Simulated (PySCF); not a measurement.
Gas-phase reaction: 3 WOCl4 + 3 Cl2 ⇌ 3 WCl6 + O3

Energies from PySCF, thermal terms from the rigid-rotor harmonic-oscillator model, ideal gas at 1 bar. † marks an energy on the PBE0/def2-TZVP geometry and frequencies; other levels use their own. All species are closed-shell singlets. W: scalar-relativistic def2 core potential, no spin-orbit coupling. The harmonic model lacks anharmonicity and excited electronic states, which grow with temperature; levels with a mode under 35 cm⁻¹ are left out. Strong static correlation: O3. Soft modes under 120 cm⁻¹ make the harmonic entropy rough for WOCl4, WCl6.

ΔH° and ΔS° at 298 K: HF/def2-TZVP† 777 kJ, -339 J/K; PBE/def2-TZVP† 375 kJ, -339 J/K; PBE0/def2-TZVP 459 kJ, -339 J/K; r2SCAN/def2-TZVP† 367 kJ, -339 J/K; LDA/def2-TZVP† 251 kJ, -339 J/K.

Problem. With the heat capacities included, give log10 K (1 bar) at 600, 1000, 1600, 1800, 2000 K from HF/def2-TZVP†, PBE/def2-TZVP†, PBE0/def2-TZVP, r2SCAN/def2-TZVP†, LDA/def2-TZVP†.

Solution. 
```json
[
 {"T (K)": "600", "HF/def2-TZVP†": "-85.1", "PBE/def2-TZVP†": "-50.1", "PBE0/def2-TZVP": "-57.4", "r2SCAN/def2-TZVP†": "-49.4", "LDA/def2-TZVP†": "-39.3"},
 {"T (K)": "1000", "HF/def2-TZVP†": "-57.7", "PBE/def2-TZVP†": "-36.7", "PBE0/def2-TZVP": "-41.1", "r2SCAN/def2-TZVP†": "-36.3", "LDA/def2-TZVP†": "-30.2"},
 {"T (K)": "1600", "HF/def2-TZVP†": "-42.1", "PBE/def2-TZVP†": "-29.0", "PBE0/def2-TZVP": "-31.7", "r2SCAN/def2-TZVP†": "-28.7", "LDA/def2-TZVP†": "-24.9"},
 {"T (K)": "1800", "HF/def2-TZVP†": "-39.2", "PBE/def2-TZVP†": "-27.5", "PBE0/def2-TZVP": "-29.9", "r2SCAN/def2-TZVP†": "-27.2", "LDA/def2-TZVP†": "-23.9"},
 {"T (K)": "2000", "HF/def2-TZVP†": "-36.8", "PBE/def2-TZVP†": "-26.3", "PBE0/def2-TZVP": "-28.5", "r2SCAN/def2-TZVP†": "-26.1", "LDA/def2-TZVP†": "-23.1"}
]
```
